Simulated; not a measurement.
We look at the energy of one form of SrTaNO2 over another. The value is E(A) − E(B), in meV per atom.

A: SrTaNO2 (I4/mcm), 10 atoms in the cell; this is a cell whose start was taken from, or built on, an entry of a structure database, and that this text hasn't matched to a measured one, k-point mesh 8×8×8 on the run's own vectors.
```xyz
10
Lattice="5.6569 0.0000 0.0000 0.0000 5.6569 0.0000 -2.8284 -2.8284 4.1233" Properties=species:S:1:pos:R:3 pbc="T T T"
Sr     0.0000     2.8284     2.0617
Sr     2.8284     0.0000     2.0617
Ta     2.8284     2.8284     0.0000
Ta     0.0000     0.0000     0.0000
N      0.0000     0.0000     2.0617
N      2.8284     2.8284     2.0617
O      4.5143     1.6859     0.0000
O     -1.6859     1.1426     4.1233
O      1.6859     1.1426     0.0000
O      3.9710     4.5143     0.0000
```

B: SrTaNO2 (Pmm2), 5 atoms in the cell; this is a cell whose start was taken from, or built on, an entry of a structure database, and that this text hasn't matched to a measured one, k-point mesh 8×8×8 on the run's own vectors.
```xyz
5
Lattice="-4.0410 0.0000 0.0000 0.0000 0.0000 -4.0716 0.0000 -4.0852 0.0000" Properties=species:S:1:pos:R:3 pbc="T T T"
Sr     0.0000     0.0000    -3.9751
Ta    -2.0205    -2.0426    -1.9802
N     -2.0205     0.0000    -2.1122
O      0.0000    -2.0426    -2.0843
O     -2.0205    -2.0426    -0.0272
```

Plane-wave PAW calculations with the program, its PAW set soft_1, cutoff 420 eV. The structures are at rest with PBE; other levels are single points on them. Neutral cells; Fermi-Dirac smearing of at most 0.05 eV in the solids, energies taken to zero width. The lattices are those relaxed with PBE, so at other levels the solids can be strained, which adds to the spread. Space groups of crystals are read within 0.01 Å. No zero-point or thermal terms. No structure search was made; lower ones may exist. Spin-orbit coupling is left out.

Q: What is the computed value (LDA)?

A: -28 meV/atom for A less B, so SrTaNO2 (I4/mcm) (A) lies lower.

Q: List the value at the remaining levels and say how far they part.

A: 
| Level | value (meV/atom) | less LDA |
|---|---|---|
| PBEsol | -23 | 5 |

The levels shown span 5 meV/atom, from LDA (-28) to PBEsol (-23).
